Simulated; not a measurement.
# W(110) / 3 layers Nb(110) / W(110): resistance against film thickness, part 2 of 2

How does the resistance across the layers grow with the film in W(110) / 3 layers Nb(110) / W(110)?

unnamed code; plane-wave DFT, PBE, PAW files; ballistic transport by layer matching (Landauer), zero bias; PAW set soft_1.

So far. Step 2 (With 3 layers): The lead's potential steps by 3.8 meV from period to period, small in itself. The program estimates the junction's conductance to 11 % from the k-mesh, 0.2 % from the leads' distance from neutral and 1.4 % from their steps. Step 3 (With 5 layers, film layers 5): The conductance of the junction is 3.8e14 S/m², 12 % under the 4.3e14 S/m² of the last finished run, no more than the error estimates, leads' steps apart, of 11 and 9.8 % together.

## Step 4: With 6 layers, film layers 6

The stack now holds 6 film layers; the k-mesh follows the cell, and the energies span -0.27 to 0.27 eV.

System of this step: W(110) / 6 layers Nb(110) / W(110). The cell holds 14 atoms: 8 W and 6 Nb. Cell: a = 2.741 Å, b = 2.741 Å, c = 33.213 Å, α = 90.0°, β = 90.0°, γ = 109.5°. It derives from W and Nb. Regions: lead, 8 atoms (8 W); films, 6 atoms (6 Nb). The structure is stacked along c, and the current runs across the ab planes.

The input, input.yaml:

```yaml
crystal:
  lattice:
    - [1.5824, -2.2378515411, 0.0]
    - [1.5824, 2.2378515411, 0.0]
    - [0.0, 0.0, 33.2126464081]
  atoms:
    - { symbol: W, position: [0.0, 0.0, 0.0336897505] }
    - { symbol: W, position: [0.5, 0.5, 0.1010692515] }
    - { symbol: W, position: [0.0, 0.0, 0.1684487524] }
    - { symbol: W, position: [0.5, 0.5, 0.2358282534] }
    - { symbol: Nb, position: [0.0, 0.0, 0.3079316699] }
    - { symbol: Nb, position: [0.5, 0.5, 0.384759002] }
    - { symbol: Nb, position: [0.0, 0.0, 0.461586334] }
    - { symbol: Nb, position: [0.5, 0.5, 0.538413666] }
    - { symbol: Nb, position: [0.0, 0.0, 0.615240998] }
    - { symbol: Nb, position: [0.5, 0.5, 0.6920683301] }
    - { symbol: W, position: [0.0, 0.0, 0.7641717466] }
    - { symbol: W, position: [0.5, 0.5, 0.8315512476] }
    - { symbol: W, position: [0.0, 0.0, 0.8989307485] }
    - { symbol: W, position: [0.5, 0.5, 0.9663102495] }
kpoints:
  mp_grid: { grid: [14, 14, 1] }
hamiltonian:
  xc: pbe
  pseudopotentials: { kind: paw, paw: { folder: soft_1 } }
scf:
  occupations: { method: fermi_dirac, width: 0.1 }
output:
  transmission:
    leads: [[0, 1]]
    kmesh: [28, 28]
    e_range: [-0.27, 0.27]
    de: 0.036
  write_potential: true
  write_density: true
  volumetric_format: npy
```

Command:

```console
$ dft run input.yaml --threads 4 --pin off --max-ram 8192MiB --backend cpu --events-out ev --progress --plain --runs-dir out
```

Numbers of over 12 decimals in the logs are rounded to 6 here.

The log of the run:

```text
[...]
Crystal: 14 atoms, lattice volume = 235.224 Å³
Basis set: ecut = 420 eV, 4657 PW (Γ)
Bands: 114, of which v1, the nominal top of the filled ones, is band 95 counted from 1 (94 counted from 0)
Symmetry: 8 space group operations
[...]
k-points: 57 of 196
[...]
--- Transmission ---
  basis      : 63 plane waves across, 50 finite elements along
  points     : 211, standing for a mesh of 28 x 28
[...]
filled         : 5.8 meV under the level at which it is neutral
    channels       : 8.367347e-1 a spin
[...]
slowest decay  : 0.0041 /Å at (-0.4643, 0.2143)
  junction   : crystal 0 to crystal 0, 0.70 to 31.67 Å
    transmission   : 3.484725e-1 a spin
[...]
resistance     : 1.5412e-3 Ω µm² beyond half of each lead's own
[key lines of the parts left out:]
SCF converged after 9 iterations
Free energy (F): -110401.324167 eV
Fermi energy:    20.257392 eV
```

Elapsed: 2.1 min, on 4 threads of Arm Neoverse V1, shared host; peak memory 1.5 GiB.

This step gave:

```
free energy                                                                : -110401.3242 eV
energy at zero smearing                                                    : -110401.1521 eV
Fermi energy                                                               : 20.26 eV
step of the lead's potential                                               : 18.6 meV
estimated errors of the lead's conductance                                 : 0, 8.4, 0.5 % (band edges, k-mesh, distance from neutral)
lead conductance per cell                                                  : 0.8344 G₀
conductance of the junction                                                : 3.79e14 S/m²
junction conductance per cell                                              : 0.3467 G₀
estimated errors of the junction's conductance                             : 0.1, 0, 9.8, 13.4, 0 % (energy step, band edges, k-mesh, leads' steps, distance from neutral)
area resistance that the stack adds (contact term taken off, spin by spin) : 1.541 fΩ m²
```

Per spin. The transmission, zone mean by energy, zero at the Fermi level:

```
energy (eV)  transmission, zone mean
     -0.270                    0.302
     -0.234                    0.299
     -0.198                    0.326
     -0.162                    0.312
     -0.126                    0.332
     -0.090                    0.345
     -0.054                    0.342
     -0.018                    0.350
      0.018                    0.348
      0.054                    0.341
      0.090                    0.338
      0.126                    0.345
      0.162                    0.346
      0.198                    0.341
      0.234                    0.343
      0.270                    0.340
```

The conductance of the junction is 3.8e14 S/m², 0.31 % over the 3.8e14 S/m² of the last finished run, within the error estimates, leads' steps apart, of 9.8 and 9.8 %. The estimate from the leads' steps, 13 %, is larger still.

## Step 5: With 8 layers, film layers 8

The stack now holds 8 film layers; the k-mesh follows the cell, and the energies span -0.27 to 0.27 eV.

System of this step: W(110) / 8 layers Nb(110) / W(110). The cell holds 16 atoms: 8 W and 8 Nb. Cell: a = 2.741 Å, b = 2.741 Å, c = 38.316 Å, α = 90.0°, β = 90.0°, γ = 109.5°. It derives from W and Nb. Regions: lead, 8 atoms (8 W); films, 8 atoms (8 Nb). The structure is stacked along c, and the current runs across the ab planes.

input.yaml, the sections that differ from step 4:

```yaml
crystal:
  lattice:
    - [1.5824, -2.2378515411, 0.0]
    - [1.5824, 2.2378515411, 0.0]
    - [0.0, 0.0, 38.3159244346]
  atoms:
    - { symbol: W, position: [0.0, 0.0, 0.0292026302] }
    - { symbol: W, position: [0.5, 0.5, 0.0876078905] }
    - { symbol: W, position: [0.0, 0.0, 0.1460131508] }
    - { symbol: W, position: [0.5, 0.5, 0.2044184111] }
    - { symbol: Nb, position: [0.0, 0.0, 0.2669184111] }
    - { symbol: Nb, position: [0.5, 0.5, 0.3335131508] }
    - { symbol: Nb, position: [0.0, 0.0, 0.4001078905] }
    - { symbol: Nb, position: [0.5, 0.5, 0.4667026302] }
    - { symbol: Nb, position: [0.0, 0.0, 0.5332973698] }
    - { symbol: Nb, position: [0.5, 0.5, 0.5998921095] }
    - { symbol: Nb, position: [0.0, 0.0, 0.6664868492] }
    - { symbol: Nb, position: [0.5, 0.5, 0.7330815889] }
    - { symbol: W, position: [0.0, 0.0, 0.7955815889] }
    - { symbol: W, position: [0.5, 0.5, 0.8539868492] }
    - { symbol: W, position: [0.0, 0.0, 0.9123921095] }
    - { symbol: W, position: [0.5, 0.5, 0.9707973698] }
# kpoints, hamiltonian, scf, output: as in step 4
```

The log of the run:

```text
[...]
Crystal: 16 atoms, lattice volume = 271.367 Å³
Basis set: ecut = 420 eV, 5411 PW (Γ)
Bands: 130, of which v1, the nominal top of the filled ones, is band 108 counted from 1 (107 counted from 0)
Symmetry: 8 space group operations
[...]
k-points: 57 of 196
[...]
--- Transmission ---
  basis      : 63 plane waves across, 58 finite elements along
  points     : 211, standing for a mesh of 28 x 28
[...]
filled         : 2.9 meV under the level at which it is neutral
    channels       : 8.520408e-1 a spin
[...]
slowest decay  : 0.0142 /Å at (0.4643, 0.2143)
  junction   : crystal 0 to crystal 0, 0.70 to 36.78 Å
    transmission   : 3.678123e-1 a spin
[...]
resistance     : 1.4615e-3 Ω µm² beyond half of each lead's own
[key lines of the parts left out:]
SCF converged after 10 iterations
Free energy (F): -119505.917891 eV
Fermi energy:    19.931101 eV
```

Elapsed: 2.6 min, on 4 threads; peak memory 1.9 GiB; 9.7 min of CPU time.

This step gave:

- free energy: -119505.9179 eV
- energy at zero smearing: -119505.7045 eV
- Fermi energy: 19.93 eV
- step of the lead's potential: 19.7 meV
- ballistic conductance of the lead: 9.15e14 S/m²
- estimated errors of the lead's conductance: 0, 8.4, 0.3 % (band edges, k-mesh, distance from neutral)
- lead conductance per cell: 0.8366 G₀
- conductance of the junction: 3.92e14 S/m²
- junction conductance per cell: 0.3579 G₀
- estimated errors of the junction's conductance: 0.1, 0.2, 12.9, 16.9, 0.3 % (energy step, band edges, k-mesh, leads' steps, distance from neutral)
- area resistance that the stack adds (contact term taken off, spin by spin): 1.461 fΩ m²

Per spin. The transmission, zone mean by energy, zero at the Fermi level:

```
energy (eV)  transmission, zone mean
     -0.270                    0.307
     -0.234                    0.296
     -0.198                    0.304
     -0.162                    0.306
     -0.126                    0.325
     -0.090                    0.325
     -0.054                    0.330
     -0.018                    0.357
      0.018                    0.368
      0.054                    0.369
      0.090                    0.373
      0.126                    0.374
      0.162                    0.366
      0.198                    0.353
      0.234                    0.344
      0.270                    0.316
```

The conductance of the junction is 3.9e14 S/m², 3.2 % over the 3.8e14 S/m² of the last finished run, within the error estimates, leads' steps apart, of 9.8 and 13 %. The estimate from the leads' steps, 17 %, is larger still.

## Step 6: With 10 layers, film layers 10

The stack now holds 10 film layers; the k-mesh follows the cell, and the energies span -0.27 to 0.27 eV.

System of this step: W(110) / 10 layers Nb(110) / W(110). The cell holds 18 atoms: 8 W and 10 Nb. Its edges and angles: a = 2.741 Å, b = 2.741 Å, c = 43.419 Å, α = 90.0°, β = 90.0°, γ = 109.5°. It derives from W and Nb. Regions: lead, 8 atoms (8 W); films, 10 atoms (10 Nb). The structure is stacked along c, and the current runs across the ab planes.

input.yaml, the sections that differ from step 5:

```yaml
crystal:
  lattice:
    - [1.5824, -2.2378515411, 0.0]
    - [1.5824, 2.2378515411, 0.0]
    - [0.0, 0.0, 43.419202461]
  atoms:
    - { symbol: W, position: [0.0, 0.0, 0.0257702976] }
    - { symbol: W, position: [0.5, 0.5, 0.0773108929] }
    - { symbol: W, position: [0.0, 0.0, 0.1288514882] }
    - { symbol: W, position: [0.5, 0.5, 0.1803920835] }
    - { symbol: Nb, position: [0.0, 0.0, 0.235546143] }
    - { symbol: Nb, position: [0.5, 0.5, 0.2943136668] }
    - { symbol: Nb, position: [0.0, 0.0, 0.3530811905] }
    - { symbol: Nb, position: [0.5, 0.5, 0.4118487143] }
    - { symbol: Nb, position: [0.0, 0.0, 0.4706162381] }
    - { symbol: Nb, position: [0.5, 0.5, 0.5293837619] }
    - { symbol: Nb, position: [0.0, 0.0, 0.5881512857] }
    - { symbol: Nb, position: [0.5, 0.5, 0.6469188095] }
    - { symbol: Nb, position: [0.0, 0.0, 0.7056863332] }
    - { symbol: Nb, position: [0.5, 0.5, 0.764453857] }
    - { symbol: W, position: [0.0, 0.0, 0.8196079165] }
    - { symbol: W, position: [0.5, 0.5, 0.8711485118] }
    - { symbol: W, position: [0.0, 0.0, 0.9226891071] }
    - { symbol: W, position: [0.5, 0.5, 0.9742297024] }
# kpoints, hamiltonian, scf, output: as in step 5
```

The log of the run:

```text
[...]
Crystal: 18 atoms, lattice volume = 307.510 Å³
Basis set: ecut = 420 eV, 6107 PW (Γ)
Bands: 146, of which v1, the nominal top of the filled ones, is band 121 counted from 1 (120 counted from 0)
Symmetry: 8 space group operations
[...]
k-points: 57 of 196
[...]
--- Transmission ---
  basis      : 63 plane waves across, 67 finite elements along
  points     : 211, standing for a mesh of 28 x 28
[...]
filled         : 5.6 meV under the level at which it is neutral
    channels       : 8.367347e-1 a spin
[...]
slowest decay  : 0.0029 /Å at (-0.4643, 0.2143)
  junction   : crystal 0 to crystal 0, 0.70 to 41.88 Å
    transmission   : 3.356085e-1 a spin
[...]
resistance     : 1.6239e-3 Ω µm² beyond half of each lead's own
[key lines of the parts left out:]
SCF converged after 11 iterations
Free energy (F): -128610.508328 eV
Fermi energy:    19.681725 eV
```

Run time: 3.2 min. Hardware: 4 threads; peak memory 2.3 GiB.

This step gave:

* free energy: -128610.5083 eV
* energy at zero smearing: -128610.2563 eV
* Fermi energy: 19.68 eV
* step of the lead's potential: 19.4 meV
* ballistic conductance of the lead: 9.13e14 S/m²
* estimated errors of the lead's conductance: 0, 8.4, 0.5 % (band edges, k-mesh, distance from neutral)
* lead conductance per cell: 0.8345 G₀
* conductance of the junction: 3.68e14 S/m²
* junction conductance per cell: 0.3361 G₀
* estimated errors of the junction's conductance: 0.2, 0.2, 12.3, 18.7, 0.1 % (energy step, band edges, k-mesh, leads' steps, distance from neutral)
* area resistance that the stack adds (contact term taken off, spin by spin): 1.624 fΩ m²

Per spin. The transmission, zone mean by energy, zero at the Fermi level:

```
energy (eV)  transmission, zone mean
     -0.270                    0.305
     -0.234                    0.302
     -0.198                    0.307
     -0.162                    0.313
     -0.126                    0.311
     -0.090                    0.323
     -0.054                    0.327
     -0.018                    0.332
      0.018                    0.336
      0.054                    0.339
      0.090                    0.342
      0.126                    0.349
      0.162                    0.346
      0.198                    0.327
      0.234                    0.331
      0.270                    0.316
```

The conductance of the junction is 3.7e14 S/m², 6.1 % under the 3.9e14 S/m² of the last finished run, within the error estimates, leads' steps apart, of 13 and 12 %. The estimate from the leads' steps, 19 %, is larger still.

## Step 7: The ladder

Times are for 4 threads of Arm Neoverse V1, shared host. The runs compared:

```
no.  film layers  area resistance that the stack adds (contact term taken off, spin by spin) (fΩ m²)  conductance of the junction (S/m²)     time  memory (GiB)
  1            3                                                                               1.215                             4.32e14  3.9 min           1.2
  2            5                                                                               1.549                             3.78e14  2.1 min           1.5
  3            6                                                                               1.541                             3.79e14  2.1 min           1.5
  4            8                                                                               1.461                             3.92e14  2.6 min           1.9
  5           10                                                                               1.624                             3.68e14  3.2 min           2.3
```

## Step 8: Results

```json
{
 "area resistance, 3 layers": "1.22 fΩ m²",
 "area resistance, 5 layers": "1.55 fΩ m²",
 "area resistance, 6 layers": "1.54 fΩ m²",
 "area resistance, 8 layers": "1.46 fΩ m²",
 "area resistance, 10 layers": "1.62 fΩ m²"
}
```

What this shows: The stack adds 1.2 fΩ m² with 3 layers and 1.6 fΩ m² with 10. From 5 layers on no step exceeds the two runs' error estimates together, as expected where only the two interfaces scatter; half the mean, 0.77 fΩ m², is a rough coherent figure for one interface. Atoms sit on ideal sites and aren't relaxed. Spin-orbit coupling is left out, which matters for W. The program's error estimates for the conductances, leads' steps apart, run from 9.8 to 13 %. Nb(110) is compressed by 4.3 % in plane to fit W(110), at its own atomic volume. 1 further run is left out: refused by the program, or repeats without effect or without named leads.

[Logs are printed without paths, hosts, clocks, repeated set-up lines and the standing remarks that a program may print on its own settings, such as how far it seeks lower states.]

[Hosts, paths, dates, database ids (printed as entryN), source tags and the programs' standing remarks are cut or masked in the printed files.]
